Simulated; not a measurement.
DFT, PBE, plane waves, the program's default PAW files: Ru(0001) slab of 4 layers, 1x1, N adatom, atoms displaced (Ru4N), unrelaxed, 5 atoms. Basis and mesh were picked for this test and aren't claimed converged.

```json
{
  "cell": "2.71, 2.71, 18.02 Å; 90, 90, 60°",
  "distance_to_the_nearest_atom": "2.03 to 2.63 Å",
  "task": "single point",
  "k mesh": "10×10×1",
  "hamiltonian.xc": "pbe",
  "kind_of_files": "paw",
  "scf.occupations.method": "fermi_dirac",
  "scf.occupations.width": "0.05 eV",
  "scf.initial_density.chi_scale": "0.1",
  "output.forces": "true",
  "binding of workers (--pin)": "off",
  "k-point pools (--kpoint-pools)": "1",
  "memory maximum (--max-ram)": "8GiB",
  "accuracy": "medium (default)",
  "basis.precision": "auto (default)",
  "basis.xc_grid": "2 (default)",
  "scf.eigensolver.kind": "auto (default)",
  "scf.convergence.dr2_threshold": "1e-07 (default)",
  "scf.lower_state_search": "light (default)",
  "k-points after symmetry": "52",
  "bands_at_the_start": "41",
  "electrons": "69",
  "plane waves at Γ": "2275",
  "cutoff (eV)": "420",
  "FFT grid": "20×20×125",
  "symmetry_operations": "1"
}
```

Settings of this run: scf.mixing.algorithm = auto, scf.mixing.preconditioner = kerker, scf.algorithm = auto; 4 threads.

```tsv
iteration	dr2 (eV)	Hψ
1	3.32e3	14114
2	1.31e2	8663
3	1.33e2	8072
4	4.15e1	6459
5	1.15e1	5416
6	7.31e0	4055
7	8.39e0	3958
8	3.06e0	3160
9	9.30e0	3213
10	2.03e0	2924
11	6.33e-1	2545
12	6.33e-1	2487
13	5.50e-1	2429
14	8.34e-1	2640
…	…	…
21	1.56e-2	2312
22	2.17e-2	2405
23	3.72e-2	2210
24	8.34e-3	2172
25	2.62e-3	2262
26	3.85e-3	2531
27	1.14e-3	2139
28	1.48e-3	2580
…	…	…
33	1.60e-5	2453
34	7.27e-6	2336
35	2.16e-6	2547
36	6.07e-7	2714
37	4.40e-7	2593
38	9.40e-7	2617
39	2.35e-7	2217
40	3.50e-8	11399
```

It converged after 40 SCF iterations (all cycles of the run, searches included).

Q: Which change of one setting makes this cycle converge in far fewer steps?

A: Several could match; the one computed here: scf.mixing.preconditioner = auto (default) (15 SCF iterations (all cycles of the run, searches included)) or scf.mixing.preconditioner = ldos (15 SCF iterations (all cycles of the run, searches included)), all else kept. The other changes of this size gave: scf.mixing.preconditioner = local_kerker (23); scf.mixing.preconditioner = none (32); scf.mixing.algorithm = broyden (37); scf.mixing.preconditioner = kerker_dos (48). With more settings changed, the fewest of all runs of this system: scf.mixing.preconditioner = auto (default), scf.algorithm = direct_min (11). The first change moves the result by: energy under 0.001 meV/atom, forces (largest component) 0.13 meV/Å. Counts are of single runs.

Keys are those of the program.
